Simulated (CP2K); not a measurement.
Band structure of Li2Cu3Ge (P1, 6 atoms in the cell).

```yaml
crystal:
  lattice:
    - [4.88071, 0.00000, 0.00000]
    - [2.35283, 4.27616, 0.00000]
    - [2.35283, 1.39089, 4.04363]
  atoms:
    - { symbol: Li, position: [0.63396, 0.62056, 0.63281] }
    - { symbol: Li, position: [0.37594, 0.36832, 0.37588] }
    - { symbol: Cu, position: [0.99487, 0.50369, 0.00760] }
    - { symbol: Cu, position: [0.98554, 0.01702, 0.49361] }
    - { symbol: Cu, position: [0.52192, 0.98895, 0.98950] }
    - { symbol: Ge, position: [0.98777, 0.00147, 0.00061] }
```

Method of the run: LDA (Pade form), GPW, DZVP-MOLOPT-SR-GTH basis, GTH-PADE potentials (GTH_POTENTIALS) run with CP2K 2026.2.

Settings: CUTOFF = 600 Ry; REL_CUTOFF = 40 Ry; SMEAR/METHOD = GAUSSIAN; SIGMA = 0.1 eV; KPOINTS/SCHEME = MONKHORST-PACK 4 4 4; GAMMA_CENTERED = T; XC_FUNCTIONAL = PADE; Li/BASIS_SET = DZVP-MOLOPT-SR-GTH-q3; Li/POTENTIAL = GTH-PADE-q3; Cu/BASIS_SET = DZVP-MOLOPT-SR-GTH-q11; Cu/POTENTIAL = GTH-PADE-q11; Ge/BASIS_SET = DZVP-MOLOPT-SR-GTH-q4; Ge/POTENTIAL = GTH-PADE-q4; METHOD = GPW.

The starting cell comes from a database of computed structures (which also holds hypothetical and non-ambient phases and stackings), without a prior relaxation at this level. Its atoms were displaced at random from the sites of space group no. 166. Spin polarisation is off. Values carry the incompleteness of an atom-centred basis.

Levels in eV from the Fermi level, bands 18 to 23:
| point | 18 | 19 | 20 | 21 | 22 | 23 |
|---|---|---|---|---|---|---|
| Γ | -2.14 | -1.49 | -1.18 | -1.15 | 0.76 | 1.02 |
| L | -2.27 | -2.14 | -1.12 | -0.66 | -0.20 | 1.31 |
| Z | -2.16 | -1.49 | -0.73 | 0.45 | 0.52 | 0.70 |
| F | -2.30 | -2.17 | -1.73 | -0.64 | -0.60 | 0.11 |
| P1 | -2.30 | -2.27 | -2.13 | -0.52 | 0.20 | 1.77 |
| P | -2.30 | -2.27 | -2.10 | -0.51 | 0.17 | 1.78 |

Bands cross the Fermi level along this path, so the cell is metallic at this level.

Higher empty bands are left out: an atom-centred basis made for the valence describes them poorly.
